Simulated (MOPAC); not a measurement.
A run for MOPAC: AM1 on CH6AsBO (SMILES COB[AsH2]), a point of a torsion scan.

```
AM1 1SCF PRECISE CHARGE=0 THREADS=1
CH6AsBO

C     -1.27609106 1     0.07460006 1    -0.71704571 1
O     -0.74658092 1    -0.65760976 1     0.35609334 1
B      0.52028318 1    -1.00359010 1     0.50839513 1
As     2.06365187 1    -0.51275784 1    -0.74442046 1
H     -1.75190670 1    -0.61109140 1    -1.42367796 1
H     -0.49778106 1     0.64381728 1    -1.24224145 1
H     -2.02898899 1     0.76197110 1    -0.32686886 1
H      0.72048434 1    -1.60716322 1     1.50086340 1
H      2.79152929 1    -1.79656798 1    -0.48640734 1
H      1.41207556 1    -1.13960155 1    -1.95276149 1
```

The log:

```
*******************************************************************************
 **                                                                           **
 **                              MOPAC v23.2.5                                **
 **                                                                           **
 *******************************************************************************
 ** MOPAC's Digital Object Identifier: https://doi.org/10.5281/zenodo.6511958 **
 **                                                                           **
 ** Please cite the open-source release paper for use of this MOPAC version:  **
 ** J. E. Moussa and J. J. P. Stewart (2026)                                  **
 ** MOPAC: An open-source semiempirical molecular orbital program             **
 ** J. Open Source Softw., 11(119), 8025, https://doi.org/10.21105/joss.08025 **
 *******************************************************************************

                              AM1 CALCULATION RESULTS

 *******************************************************************************
 *  AM1        - The AM1 Hamiltonian to be used
 *
 *
 *
 *                 CHARGE ON SYSTEM = 0
 *
 *
 *
 *  PRECISE    - TIGHTER CRITERIA TO BE USED
 *  1SCF       - DO 1 SCF AND THEN STOP
 *  THREADS=1  - MULTI-THREADING NOT USED
 *  T=         - A TIME OF 172800.0 SECONDS REQUESTED
 *  DUMP=N     - RESTART FILE WRITTEN EVERY 7200.0 SECONDS REQUESTED
 *******************************************************************************
AM1 1SCF PRECISE CHARGE=0 THREADS=1
 CH6AsBO

   ATOM   CHEMICAL          X               Y               Z
  NUMBER   SYMBOL      (ANGSTROMS)     (ANGSTROMS)     (ANGSTROMS)

     1       C         -1.27609106  *   0.07460006  *  -0.71704571  *
     2       O         -0.74658092  *  -0.65760976  *   0.35609334  *
     3       B          0.52028318  *  -1.00359010  *   0.50839513  *
     4      As          2.06365187  *  -0.51275784  *  -0.74442046  *
     5       H         -1.75190670  *  -0.61109140  *  -1.42367796  *
     6       H         -0.49778106  *   0.64381728  *  -1.24224145  *
     7       H         -2.02898899  *   0.76197110  *  -0.32686886  *
     8       H          0.72048434  *  -1.60716322  *   1.50086340  *
     9       H          2.79152929  *  -1.79656798  *  -0.48640734  *
    10       H          1.41207556  *  -1.13960155  *  -1.95276149  *



          CARTESIAN COORDINATES

    NO.       ATOM           X           Y           Z

     1         C         -1.2761      0.0746     -0.7170
     2         O         -0.7466     -0.6576      0.3561
     3         B          0.5203     -1.0036      0.5084
     4        As          2.0637     -0.5128     -0.7444
     5         H         -1.7519     -0.6111     -1.4237
     6         H         -0.4978      0.6438     -1.2422
     7         H         -2.0290      0.7620     -0.3269
     8         H          0.7205     -1.6072      1.5009
     9         H          2.7915     -1.7966     -0.4864
    10         H          1.4121     -1.1396     -1.9528

  H: (AM1): M.J.S. DEWAR ET AL, J. AM. CHEM. SOC. 107 3902-3909 (1985)
  B: (AM1): M.J.S. DEWAR ET AL, ORGANOMETALLICS, 7, 513-521 (1988)
  C: (AM1): M.J.S. DEWAR ET AL, J. AM. CHEM. SOC. 107 3902-3909 (1985)
  O: (AM1): M.J.S. DEWAR ET AL, J. AM. CHEM. SOC. 107 3902-3909 (1985)
 As: (AM1): J. J. P. STEWART, J. MOL. MOD., 10, 155-164 (2004)

           Empirical Formula: C H6 O B As  =    10 atoms



      MOLECULAR POINT GROUP   :   C1


      RHF CALCULATION, NO. OF DOUBLY OCCUPIED LEVELS = 12


 -------------------------------------------------------------------------------
 AM1 1SCF PRECISE CHARGE=0 THREADS=1
 CH6AsBO



     1SCF WAS SPECIFIED, SO BFGS WAS NOT USED
     SCF FIELD WAS ACHIEVED


                              AM1 CALCULATION
                                                       MOPAC v23.2.5 Linux




          FINAL HEAT OF FORMATION =        -52.97371 KCAL/MOL =    -221.64200 KJ/MOL


          COSMO AREA              =        117.77 SQUARE ANGSTROMS
          COSMO VOLUME            =        104.88 CUBIC ANGSTROMS

          IONIZATION POTENTIAL    =          9.383121 EV
          HOMO LUMO ENERGIES (EV) =         -9.383  0.780
          NO. OF FILLED LEVELS    =         12
          MOLECULAR WEIGHT        =        119.7894         POINT GROUP:  C1

          MOLECULAR DIMENSIONS (Angstroms)

            Atom       Atom       Distance
            H     9    H     7     5.45976
            H    10    H     8     3.51880
            H     5   As     4     1.99663


          SCF CALCULATIONS        =          1





   ATOM   CHEMICAL          X               Y               Z
  NUMBER   SYMBOL      (ANGSTROMS)     (ANGSTROMS)     (ANGSTROMS)

     1       C         -1.27609106  *   0.07460006  *  -0.71704571  *
     2       O         -0.74658092  *  -0.65760976  *   0.35609334  *
     3       B          0.52028318  *  -1.00359010  *   0.50839513  *
     4      As          2.06365187  *  -0.51275784  *  -0.74442046  *
     5       H         -1.75190670  *  -0.61109140  *  -1.42367796  *
     6       H         -0.49778106  *   0.64381728  *  -1.24224145  *
     7       H         -2.02898899  *   0.76197110  *  -0.32686886  *
     8       H          0.72048434  *  -1.60716322  *   1.50086340  *
     9       H          2.79152929  *  -1.79656798  *  -0.48640734  *
    10       H          1.41207556  *  -1.13960155  *  -1.95276149  *

                             CARTESIAN COORDINATES

   1    C       -1.276091060     0.074600060    -0.717045710
   2    O       -0.746580920    -0.657609760     0.356093340
   3    B        0.520283180    -1.003590100     0.508395130
   4   As        2.063651870    -0.512757840    -0.744420460
   5    H       -1.751906700    -0.611091400    -1.423677960
   6    H       -0.497781060     0.643817280    -1.242241450
   7    H       -2.028988990     0.761971100    -0.326868860
   8    H        0.720484340    -1.607163220     1.500863400
   9    H        2.791529290    -1.796567980    -0.486407340
  10    H        1.412075560    -1.139601550    -1.952761490


           Empirical Formula: C H6 O B As  =    10 atoms



      MOLECULAR POINT GROUP   :   C1


                  EIGENVALUES
 -39.38858 -28.73676 -22.44961 -19.27614 -16.79043 -16.50543 -15.43449 -12.84956
 -12.28581 -12.05843 -11.23011  -9.38312   0.78020   1.28263   1.67934   2.38680
   2.62617   3.83343   4.05433   4.32391   5.42503   7.19415


              NET ATOMIC CHARGES AND DIPOLE CONTRIBUTIONS

  ATOM NO.   TYPE          CHARGE      No. of ELECS.   s-Pop       p-Pop
    1          C          -0.054429        4.0544     1.22855     2.82588
    2          O          -0.245378        6.2454     1.82221     4.42317
    3          B           0.019736        2.9803     1.28736     1.69291
    4         As           0.292026        4.7080     1.85400     2.85397
    5          H           0.076310        0.9237     0.92369
    6          H           0.064789        0.9352     0.93521
    7          H           0.095985        0.9040     0.90402
    8          H          -0.009731        1.0097     1.00973
    9          H          -0.111223        1.1112     1.11122
   10          H          -0.128084        1.1281     1.12808
 DIPOLE           X         Y         Z       TOTAL
 POINT-CHG.     0.031     2.005    -0.896     2.196
 HYBRID        -0.931    -1.950    -0.295     2.181
 SUM           -0.900     0.055    -1.191     1.494


          ATOMIC ORBITAL ELECTRON POPULATIONS

     Atom    s        px        py        pz
    1  C   1.22855   0.98350   0.95568   0.88670
    2  O   1.82221   1.39683   1.59293   1.43341
    3  B   1.28736   0.64968   0.39508   0.64815
    4 As   1.85400   0.95599   1.00303   0.89495
    5  H   0.92369
    6  H   0.93521
    7  H   0.90402
    8  H   1.00973
    9  H   1.11122
   10  H   1.12808

 **********************
 *                    *
 * JOB ENDED NORMALLY *
 *                    *
 **********************




 == MOPAC DONE ==
```

The run finished.

Cost: about 0.020 core-seconds (a rough figure).
